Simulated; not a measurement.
We look at the formation energy of BeSe (wurtzite, P6₃mc) from the elements. Reaction: Se (P3₁21) + Be (hcp) → BeSe (wurtzite). The sign is products less reactants. The value is per atom of the solid.

BeSe (wurtzite, P6₃mc), 4 atoms in the cell, strained: lattice held at the given values; this is a structure built by hand that this text hasn't matched to a measured one, k-point mesh 9×9×5 on the run's own vectors.
```
BeSe
1.0
    3.61920     0.00000     0.00000
   -1.80960     3.13432     0.00000
    0.00000     0.00000     5.92742
Be Se
2 2
Direct
  0.66667   0.33333   0.99989
  0.33333   0.66667   0.49989
  0.66667   0.33333   0.62531
  0.33333   0.66667   0.12531
```

Se (P3₁21), 3 atoms in the cell, k-point mesh 12×12×8 on the run's own vectors. Conventional cell: a = b = 4.066 Å, c = 5.131 Å, α = β = 90.00°, γ = 120.00°.

Be (hcp, P6₃/mmc), 2 atoms in the cell, k-point mesh 30×30×16 on the run's own vectors. Conventional cell: a = 2.216 Å, b = 2.216 Å, c = 3.496 Å, α = 90.00°, β = 90.00°, γ = 120.00°.

Computed with an electronic-structure code (plane waves, PAW), the program's default PAW set, cutoff 420 eV. The structures are at rest with PBE+D3(BJ), within the held lattices; other levels are single points on them. HSE06 runs on coarser k-point meshes, mended by the PBE difference between the two meshes. Some cells are metallic or hold partly filled levels, where a hybrid on a coarse mesh is less sure. Neutral cells; Fermi-Dirac smearing of at most 0.10 eV in the solids, energies taken to zero width. The lattices are those relaxed with PBE+D3(BJ) or held as stated, so at other levels the solids can be strained, which adds to the spread. A dispersion term (D3(BJ), or D4 for r2SCAN) was computed beside these levels and is taken off wherever the name lacks it. Static lattices, no vibrational contributions.

Problem. Estimate the value that PBE+D3(BJ) returns for this input.

Solution. -0.76 eV/atom, for Se (P3₁21) + Be (hcp) → BeSe (wurtzite).

Problem. List the value at the remaining levels and say how far they part.

Solution. 
```csv
Level,value (eV/atom),less PBE+D3(BJ)
HSE06,-0.98,-0.22
```

The levels span 0.22 eV/atom, from HSE06 (-0.98) to PBE+D3(BJ) (-0.76).

The program is an electronic-structure code.
